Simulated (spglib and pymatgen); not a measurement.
Space group Cmcm (No. 63); a = 6.0752 Å, b = 11.3944 Å, c = 5.6711 Å, α = 90.00°, β = 90.00°, γ = 90.00°

```
atom  site  symmetry       x       y       z
----  ----  --------  ------  ------  ------
Cs      4c       m2m  0.0000  0.2677  0.2500
Na      4c       m2m  0.0000  0.5738  0.2500
Ti      4c       m2m  0.0000  0.0489  0.7500
O       4c       m2m  0.0000  0.2042  0.7500
O       8e       2..  0.2107  0.0000  0.0000
```

Question: Generate every atomic position in the conventional cell.

Answer: 24 atoms, in fractional coordinates:

| atom | x | y | z |
|---|---|---|---|
| Cs | 0.0000 | 0.2677 | 0.2500 |
| Cs | 0.0000 | 0.7323 | 0.7500 |
| Cs | 0.5000 | 0.2323 | 0.7500 |
| Cs | 0.5000 | 0.7677 | 0.2500 |
| Na | 0.0000 | 0.4262 | 0.7500 |
| Na | 0.0000 | 0.5738 | 0.2500 |
| Na | 0.5000 | 0.0738 | 0.2500 |
| Na | 0.5000 | 0.9262 | 0.7500 |
| Ti | 0.0000 | 0.0489 | 0.7500 |
| Ti | 0.0000 | 0.9511 | 0.2500 |
| Ti | 0.5000 | 0.4511 | 0.2500 |
| Ti | 0.5000 | 0.5489 | 0.7500 |
| O | 0.0000 | 0.2042 | 0.7500 |
| O | 0.0000 | 0.7958 | 0.2500 |
| O | 0.5000 | 0.2958 | 0.2500 |
| O | 0.5000 | 0.7042 | 0.7500 |
| O | 0.2107 | 0.0000 | 0.0000 |
| O | 0.2107 | 0.0000 | 0.5000 |
| O | 0.2893 | 0.5000 | 0.0000 |
| O | 0.2893 | 0.5000 | 0.5000 |
| O | 0.7107 | 0.5000 | 0.0000 |
| O | 0.7107 | 0.5000 | 0.5000 |
| O | 0.7893 | 0.0000 | 0.0000 |
| O | 0.7893 | 0.0000 | 0.5000 |

Structure: Materials Project mp-560791, relaxed with DFT. Analysis: spglib and pymatgen, 0.01 Å.
